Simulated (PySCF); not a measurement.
C3H12AlN, charge +1, doublet, geometry from GFN2-xTB (such geometries of metal compounds can be far from the true shape) (a state made from the parent by changing its charge; the spin is typed, not shown lowest); HF/6-31G, C-PCM(2-propanol) (PySCF).

PySCF was given this input:
```python
from pyscf import gto, scf, solvent

mol = gto.Mole()
mol.atom = '''
    Al   -0.14132784    0.06985167    0.11841493
    C     0.05504161    2.06192096   -0.14396462
    H     1.05229911    2.39927569    0.14266733
    H    -0.67562037    2.56102268    0.49330567
    H    -0.14131479    2.34118420   -1.18026583
    C     0.43906235   -0.64894183    1.91347124
    H     1.41191490   -0.24652298    2.19996897
    H     0.48293595   -1.73911617    1.90432640
    H    -0.29627160   -0.33838029    2.65638334
    C    -1.79416486   -0.77042042   -0.68021929
    H    -2.65763828   -0.42873701   -0.10859968
    H    -1.74771222   -1.85884724   -0.61994327
    H    -1.92533580   -0.46735114   -1.72013841
    N     1.33011152   -0.65741131   -1.11446597
    H     1.36215049   -1.67887680   -1.11887266
    H     2.26065080   -0.33866931   -0.83708922
    H     1.20078840   -0.36652646   -2.08559892
'''
mol.basis = '6-31g'
mol.charge = 1
mol.spin = 1
mol.verbose = 4
mol.build()

mf = scf.UHF(mol)
mf = mf.PCM()
mf.with_solvent.method = 'C-PCM'
mf.with_solvent.eps = 19.264
mf.kernel()
```

### Question
Write the output that PySCF gives for this input, abridged.

### Answer

```
PySCF version 2.14.0

[INPUT] verbose = 4
[INPUT] num. atoms = 17
[INPUT] num. electrons = 49
[INPUT] charge = 1
[INPUT] spin (= nelec alpha-beta = 2S) = 1
[INPUT] symmetry False subgroup None
[INPUT] Mole.unit = angstrom
[INPUT] Symbol           X                Y                Z      unit          X                Y                Z       unit  Magmom
[INPUT]  1 Al    -0.141327840000   0.069851670000   0.118414930000 AA   -0.267070911376   0.132000525643   0.223771786760 Bohr   0.0
[INPUT]  2 C      0.055041610000   2.061920960000  -0.143964620000 AA    0.104013568355   3.896465904900  -0.272053703427 Bohr   0.0
[INPUT]  3 H      1.052299110000   2.399275690000   0.142667330000 AA    1.988557119024   4.533973951427   0.269602180623 Bohr   0.0
[INPUT]  4 H     -0.675620370000   2.561022680000   0.493305670000 AA   -1.276737463477   4.839631464000   0.932212611995 Bohr   0.0
[INPUT]  5 H     -0.141314790000   2.341184200000  -1.180265830000 AA   -0.267046250450   4.424196945159  -2.230379172882 Bohr   0.0
[INPUT]  6 C      0.439062350000  -0.648941830000   1.913471240000 AA    0.829707593108  -1.226322329474   3.615936590832 Bohr   0.0
[INPUT]  7 H      1.411914900000  -0.246522980000   2.199968970000 AA    2.668132472193  -0.465860915612   4.157338835841 Bohr   0.0
[INPUT]  8 H      0.482935950000  -1.739116170000   1.904326400000 AA    0.912616681207  -3.286453260103   3.598655347779 Bohr   0.0
[INPUT]  9 H     -0.296271600000  -0.338380290000   2.656383340000 AA   -0.559872182487  -0.639446074051   5.019836994457 Bohr   0.0
[INPUT] 10 C     -1.794164860000  -0.770420420000  -0.680219290000 AA   -3.390480207719  -1.455883594572  -1.285428162746 Bohr   0.0
[INPUT] 11 H     -2.657638280000  -0.428737010000  -0.108599680000 AA   -5.022208487360  -0.810195528365  -0.205223652415 Bohr   0.0
[INPUT] 12 H     -1.747712220000  -1.858847240000  -0.619943270000 AA   -3.302697440356  -3.512712191004  -1.171522993067 Bohr   0.0
[INPUT] 13 H     -1.925335800000  -0.467351140000  -1.720138410000 AA   -3.638357359820  -0.883165658603  -3.250590491245 Bohr   0.0
[INPUT] 14 N      1.330111520000  -0.657411310000  -1.114465970000 AA    2.513546487929  -1.242327327092  -2.106035458448 Bohr   0.0
[INPUT] 15 H      1.362150490000  -1.678876800000  -1.118872660000 AA    2.574091366542  -3.172617348886  -2.114362895664 Bohr   0.0
[INPUT] 16 H      2.260650800000  -0.338669310000  -0.837089220000 AA    4.272010875279  -0.639992242695  -1.581869367626 Bohr   0.0
[INPUT] 17 H      1.200788400000  -0.366526460000  -2.085598920000 AA    2.269161209555  -0.692634626806  -3.941210764489 Bohr   0.0

nuclear repulsion = 234.416452613981
number of shells = 51
number of NR pGTOs = 182
number of NR cGTOs = 73
basis = 6-31g
ecp = {}

******** <class 'pyscf.solvent._attach_solvent.PCMUHF'> ********
method = PCMUHF
initial guess = minao
damping factor = 0
level_shift factor = 0
DIIS = <class 'pyscf.scf.diis.CDIIS'>
diis_start_cycle = 1
diis_space = 8
diis_damp = 0
SCF conv_tol = 1e-09
SCF conv_tol_grad = None
SCF max_cycles = 50
direct_scf = True
direct_scf_tol = 1e-13
number electrons alpha = 25  beta = 24
******** <class 'pyscf.solvent.pcm.PCM'> (In testing) ********

WARN: PCM is an experimental feature. It is still in testing.
Features and APIs may be changed in the future.

lebedev_order = 29 (302 grids per sphere)
eps = 19.264
frozen = False
Set gradient conv threshold to 3.16228e-05
PCM E_diel = -0.000628205181045669
Solvent Energy = -0.000628205181045669
init E= -417.020385584774

PCM E_diel = -0.0981984977333978
Solvent Energy = -0.0981984977333978
cycle= 1 E= -416.639894251657  delta_E= 0.38  |g|= 0.256  |ddm|= 2.16
PCM E_diel = -0.0961990045389804
Solvent Energy = -0.0961990045389804
cycle= 2 E= -416.696163903389  delta_E= -0.0563  |g|= 0.0916  |ddm|= 0.405
PCM E_diel = -0.0966577555006315
Solvent Energy = -0.0966577555006315
cycle= 3 E= -416.70265983534  delta_E= -0.0065  |g|= 0.0376  |ddm|= 0.125
PCM E_diel = -0.0965413547511573
Solvent Energy = -0.0965413547511573
cycle= 4 E= -416.704366240346  delta_E= -0.00171  |g|= 0.0152  |ddm|= 0.0654
PCM E_diel = -0.0967021381202021
Solvent Energy = -0.0967021381202021
cycle= 5 E= -416.705011879587  delta_E= -0.000646  |g|= 0.00878  |ddm|= 0.0474
PCM E_diel = -0.0968770102002909
Solvent Energy = -0.0968770102002909
cycle= 6 E= -416.705313541861  delta_E= -0.000302  |g|= 0.00645  |ddm|= 0.0287
PCM E_diel = -0.0970713851244849
Solvent Energy = -0.0970713851244849
cycle= 7 E= -416.705561154322  delta_E= -0.000248  |g|= 0.00692  |ddm|= 0.0205
PCM E_diel = -0.0967522636769715
Solvent Energy = -0.0967522636769715
cycle= 8 E= -416.705152035245  delta_E= 0.000409  |g|= 0.0057  |ddm|= 0.0367
PCM E_diel = -0.0964061099844787
Solvent Energy = -0.0964061099844787
cycle= 9 E= -416.704699285703  delta_E= 0.000453  |g|= 0.00302  |ddm|= 0.0698
PCM E_diel = -0.0963730664516722
Solvent Energy = -0.0963730664516722
cycle= 10 E= -416.704661501918  delta_E= 3.78e-05  |g|= 0.00139  |ddm|= 0.0233
PCM E_diel = -0.0963691840000957
Solvent Energy = -0.0963691840000957
cycle= 11 E= -416.704658781565  delta_E= 2.72e-06  |g|= 0.000315  |ddm|= 0.0126
PCM E_diel = -0.0963675214419056
Solvent Energy = -0.0963675214419056
cycle= 12 E= -416.704659049127  delta_E= -2.68e-07  |g|= 0.000156  |ddm|= 0.00155
PCM E_diel = -0.0963670852079799
Solvent Energy = -0.0963670852079799
cycle= 13 E= -416.704659041552  delta_E= 7.57e-09  |g|= 9.34e-05  |ddm|= 0.00181
PCM E_diel = -0.0963669739049941
Solvent Energy = -0.0963669739049941
cycle= 14 E= -416.704659031361  delta_E= 1.02e-08  |g|= 3.37e-05  |ddm|= 0.000737
PCM E_diel = -0.0963669197638582
Solvent Energy = -0.0963669197638582
cycle= 15 E= -416.704659033818  delta_E= -2.46e-09  |g|= 1.68e-05  |ddm|= 9.56e-05
PCM E_diel = -0.0963670436452115
Solvent Energy = -0.0963670436452115
cycle= 16 E= -416.704659034446  delta_E= -6.28e-10  |g|= 8.78e-06  |ddm|= 3.79e-05
PCM E_diel = -0.0963670737379841
Solvent Energy = -0.0963670737379841
Extra cycle  E= -416.704659034576  delta_E= -1.3e-10  |g|= 5.47e-06  |ddm|= 1.36e-05
converged SCF energy = -416.704659034576  <S^2> = 0.81111652  2S+1 = 2.0602102
```
